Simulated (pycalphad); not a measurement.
An equivalent pycalphad script:

```python
from pycalphad import Database, equilibrium, calculate, variables as v
import numpy as np
db = Database('COST507.tdb')
comps = ['ZR', 'V', 'VA']
phases = ['BCC_A2', 'HCP_A3', 'LIQUID', 'OMEGA', 'V2ZR']
eq = equilibrium(db, comps, phases, {v.X('V'): 0.0054, v.T: np.arange(2400, 499, -40), v.P: 101325, v.N: 1}, output=['HM', 'SM'])
```

CALPHAD calculation (pycalphad, COST 507 light-alloy database (1999)), 1 atm. These are 1990s assessments: newer ones move some temperatures and phases. Amounts are mole fractions of atoms. Diffusion is slow at the low end, where real alloys seldom reach equilibrium.

Results at three of the temperatures:

```
T = 2280.00 K, P = 101325 Pa, N = 1 mol of atoms
G = -172954 J/mol, H = 87693 J/mol, S = 114.32 J/(mol K)  (SER reference)
chemical potentials (J/mol): Zr -172639, V -230903
phase             fraction      x(Zr)       x(V)
LIQUID              1.0000     0.9946     0.0054
```

```
T = 1960.00 K, P = 101325 Pa, N = 1 mol of atoms
G = -138871 J/mol, H = 54575 J/mol, S = 98.70 J/(mol K)  (SER reference)
chemical potentials (J/mol): Zr -138690, V -172231
phase             fraction      x(Zr)       x(V)
BCC_A2              1.0000     0.9946     0.0054
```

```
T = 1720.00 K, P = 101325 Pa, N = 1 mol of atoms
G = -115692 J/mol, H = 46705 J/mol, S = 94.42 J/(mol K)  (SER reference)
chemical potentials (J/mol): Zr -115540, V -143707
phase             fraction      x(Zr)       x(V)
BCC_A2              1.0000     0.9946     0.0054
```

Changes of the phase set, refined by bisection:

```
T (K)   phases above  phases below
------  ------------  ------------
2121.6        liquid  bcc + liquid
2109.9  bcc + liquid           bcc
1133.5           bcc     bcc + hcp
1129.8     bcc + hcp           hcp
721.8            hcp    hcp + V2ZR
```

Database names, with the compositions (at.%) that they take in these runs: V2ZR: V 67 Zr 33. BCC_A2 is bcc.
